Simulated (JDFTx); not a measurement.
An input for JDFTx (a modified build) (Ti2Cd(001), nonlinear PCM (GLSSA13), water, 2 M KCl; bohr, hartree) and the course of its log:

```
lattice \
  5.3814864687 0.0000000000 0.0000000000 \
  0.0000000000 5.3814864687 0.0000000000 \
  0.0000000000 0.0000000000 51.9674684272
coords-type Lattice
ion Cd 0.5000000000 0.5000000000 -0.1225004550 0
ion Cd 0.0000000000 0.0000000000 0.1225004550 0
ion Ti 0.0000000000 0.0000000000 -0.2043700184 0
ion Ti 0.0000000000 0.0000000000 -0.0355790320 0
ion Ti 0.5000000000 0.5000000000 0.0355790320 0
ion Ti 0.5000000000 0.5000000000 0.2043700184 0
ion-species pseudo/cd_pbe_v1.upf
ion-species pseudo/ti_pbe_v1.4.upf
elec-cutoff 20 100
elec-ex-corr gga-PBE
coulomb-interaction Slab 001
coulomb-truncation-embed 0 0 0
kpoint-folding 8 8 1
elec-smearing Fermi 0.01
elec-n-bands 48
electronic-scf nIterations 100 energyDiffThreshold 1e-08
fluid NonlinearPCM
pcm-variant GLSSA13
fluid-solvent H2O
fluid-cation K+ 2
fluid-anion Cl- 2
wavefunction read vac.wfns
elec-initial-eigenvals vac.eigenvals
dump-name f2.$VAR
dump End State Ecomponents EigStats BandEigs Forces ElecDensity IonicPositions Fillings Kpoints Dtot FluidDebug BoundCharge FluidDensity
```

```
[one cycle in 5 is shown, and the last three; fluid-solver lines are left out]
	FillingsUpdate:  mu: -0.135019153  nElectrons: 72.000000
SCF: Cycle:  0   F: -327.695893941273312   dF: +6.089e-03   |Residual|: 1.246e-02   |deigs|: 3.006e-05
	FillingsUpdate:  mu: -0.133516611  nElectrons: 72.000000
SCF: Cycle:  5   F: -327.702187981343684   dF: -1.147e-03   |Residual|: 1.595e-03   |deigs|: 2.500e-03
	FillingsUpdate:  mu: -0.130973851  nElectrons: 72.000000
SCF: Cycle: 10   F: -327.702246275324683   dF: -4.430e-05   |Residual|: 6.181e-04   |deigs|: 3.504e-04
	FillingsUpdate:  mu: -0.130658818  nElectrons: 72.000000
SCF: Cycle: 15   F: -327.702272499130231   dF: +5.275e-07   |Residual|: 1.277e-04   |deigs|: 2.376e-05
	FillingsUpdate:  mu: -0.130672827  nElectrons: 72.000000
SCF: Cycle: 20   F: -327.702273292452730   dF: -1.867e-07   |Residual|: 4.498e-05   |deigs|: 1.890e-05
	FillingsUpdate:  mu: -0.130663952  nElectrons: 72.000000
SCF: Cycle: 25   F: -327.702273203824063   dF: -3.315e-08   |Residual|: 5.460e-05   |deigs|: 3.003e-06
	FillingsUpdate:  mu: -0.130661436  nElectrons: 72.000000
SCF: Cycle: 30   F: -327.702273283880800   dF: -2.473e-08   |Residual|: 3.292e-05   |deigs|: 4.418e-06
	FillingsUpdate:  mu: -0.130654420  nElectrons: 72.000000
SCF: Cycle: 35   F: -327.702273283209024   dF: +3.427e-08   |Residual|: 3.769e-05   |deigs|: 2.408e-05
	FillingsUpdate:  mu: -0.130663612  nElectrons: 72.000000
SCF: Cycle: 40   F: -327.702273295896418   dF: -5.125e-08   |Residual|: 4.576e-05   |deigs|: 1.261e-05
	FillingsUpdate:  mu: -0.130668421  nElectrons: 72.000000
SCF: Cycle: 45   F: -327.702273250779967   dF: +4.039e-08   |Residual|: 5.299e-05   |deigs|: 2.582e-05
	FillingsUpdate:  mu: -0.130657934  nElectrons: 72.000000
SCF: Cycle: 50   F: -327.702273128073443   dF: +3.280e-08   |Residual|: 7.078e-05   |deigs|: 4.178e-05
	FillingsUpdate:  mu: -0.130655891  nElectrons: 72.000000
SCF: Cycle: 55   F: -327.702273307995711   dF: -7.370e-08   |Residual|: 1.890e-05   |deigs|: 3.025e-05
	FillingsUpdate:  mu: -0.130662126  nElectrons: 72.000000
SCF: Cycle: 60   F: -327.702273183893908   dF: +5.763e-08   |Residual|: 6.267e-05   |deigs|: 1.879e-05
	FillingsUpdate:  mu: -0.130655614  nElectrons: 72.000000
SCF: Cycle: 65   F: -327.702273299911781   dF: -2.297e-07   |Residual|: 3.208e-05   |deigs|: 1.437e-05
	FillingsUpdate:  mu: -0.130672171  nElectrons: 72.000000
SCF: Cycle: 70   F: -327.702272528707624   dF: +7.972e-07   |Residual|: 1.256e-04   |deigs|: 1.789e-05
	FillingsUpdate:  mu: -0.130659522  nElectrons: 72.000000
SCF: Cycle: 75   F: -327.702273289052357   dF: +2.050e-08   |Residual|: 3.172e-05   |deigs|: 4.946e-06
	FillingsUpdate:  mu: -0.130655904  nElectrons: 72.000000
SCF: Cycle: 80   F: -327.702273319121161   dF: -3.142e-08   |Residual|: 1.554e-05   |deigs|: 6.134e-06
	FillingsUpdate:  mu: -0.130659221  nElectrons: 72.000000
SCF: Cycle: 85   F: -327.702273294011547   dF: +3.344e-08   |Residual|: 2.730e-05   |deigs|: 2.159e-06
	FillingsUpdate:  mu: -0.130655102  nElectrons: 72.000000
SCF: Cycle: 90   F: -327.702273322821270   dF: -3.388e-08   |Residual|: 1.312e-05   |deigs|: 4.445e-06
	FillingsUpdate:  mu: -0.130659480  nElectrons: 72.000000
SCF: Cycle: 95   F: -327.702273276814253   dF: +4.573e-08   |Residual|: 4.037e-05   |deigs|: 4.272e-06
	FillingsUpdate:  mu: -0.130656466  nElectrons: 72.000000
SCF: Cycle: 97   F: -327.702273323101053   dF: -1.106e-09   |Residual|: 1.886e-05   |deigs|: 3.196e-06
	FillingsUpdate:  mu: -0.130670681  nElectrons: 72.000000
SCF: Cycle: 98   F: -327.702273168080410   dF: +1.550e-07   |Residual|: 4.879e-05   |deigs|: 1.718e-05
	FillingsUpdate:  mu: -0.130652837  nElectrons: 72.000000
SCF: Cycle: 99   F: -327.702273307481107   dF: -1.394e-07   |Residual|: 3.109e-05   |deigs|: 2.117e-05
SCF: None of the convergence criteria satisfied after 100 iterations.
IonicMinimize: Iter:   0  F: -327.702273307481107  |grad|_K:  0.000e+00
IonicMinimize: Converged (|grad|_K<1.000000e-04).
```

This run gave no converged result. The loop ran out of cycles short of its threshold. It has stalled and not diverged: the last ten energies span 2e-07 Ha, so the total is near its end, but levels, forces and charges aren't shown converged.
